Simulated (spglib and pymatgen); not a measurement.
# Er₉(FeGe)₁₀: a form to analyse

Space group Immm (No. 71); a = 5.3524 Å, b = 13.3283 Å, c = 14.0733 Å, α = 90.00°, β = 90.00°, γ = 90.00°

```json
[
 {"atom": "Er", "site": "8l", "symmetry": "m..", "x": "0.0000", "y": "0.3528", "z": "0.3636"},
 {"atom": "Er", "site": "4i", "symmetry": "mm2", "x": "0.0000", "y": "0.0000", "z": "0.1975"},
 {"atom": "Er", "site": "4g", "symmetry": "m2m", "x": "0.0000", "y": "0.2189", "z": "0.0000"},
 {"atom": "Er", "site": "2d", "symmetry": "mmm", "x": "0.0000", "y": "0.5000", "z": "0.0000"},
 {"atom": "Fe", "site": "16o", "symmetry": "1", "x": "0.2450", "y": "0.1439", "z": "0.3461"},
 {"atom": "Fe", "site": "4i", "symmetry": "mm2", "x": "0.0000", "y": "0.0000", "z": "0.4073"},
 {"atom": "Ge", "site": "4e", "symmetry": "2mm", "x": "0.2506", "y": "0.0000", "z": "0.0000"},
 {"atom": "Ge", "site": "8l", "symmetry": "m..", "x": "0.0000", "y": "0.2116", "z": "0.2054"},
 {"atom": "Ge", "site": "4j", "symmetry": "mm2", "x": "0.0000", "y": "0.5000", "z": "0.2082"},
 {"atom": "Ge", "site": "4h", "symmetry": "m2m", "x": "0.0000", "y": "0.1726", "z": "0.5000"}
]
```

Primitive lattice vectors (Å):
```
-2.6762   6.6642   7.0366
 2.6762  -6.6642   7.0366
 2.6762   6.6642  -7.0366
```

### Question
Compute the reciprocal basis b1, b2, b3 (a_i·b_j = 2π δ_ij).

### Answer
rows in 1/Å:
```
0.0000  0.4714  0.4465
1.1739  0.0000  0.4465
1.1739  0.4714  0.0000
```

Zone volume 0.4941 Å⁻³.

### Question
How many irreducible k-points remain of a Γ-centred 5×5×5 mesh, with time reversal?

### Answer
27 of 125.

### Question
Give a standard band path and its points in this reciprocal basis.

### Answer
This is not unique; one that fits is the path of Hinuma et al. (seekpath, lattice type oI1): Γ–X, X–F_2, Σ_0–Γ, Γ–Y_0, U_0–X, Γ–R, R–W, W–S, S–Γ, Γ–T, T–W.

| point | k1 | k2 | k3 |
|---|---|---|---|
| Γ | 0.0000 | 0.0000 | 0.0000 |
| X | 0.5000 | 0.5000 | -0.5000 |
| F_2 | 0.2862 | 0.7138 | -0.2862 |
| Σ_0 | -0.2862 | 0.2862 | 0.2862 |
| Y_0 | 0.4742 | -0.4742 | 0.4742 |
| U_0 | 0.5258 | 0.4742 | -0.4742 |
| R | 0.0000 | 0.5000 | 0.0000 |
| W | 0.2500 | 0.2500 | 0.2500 |
| S | 0.5000 | 0.0000 | 0.0000 |
| T | 0.0000 | 0.0000 | 0.5000 |

Coordinates from mp-1194174 of the Materials Project (computed, not measured). Analysis: spglib and pymatgen, 0.01 Å.
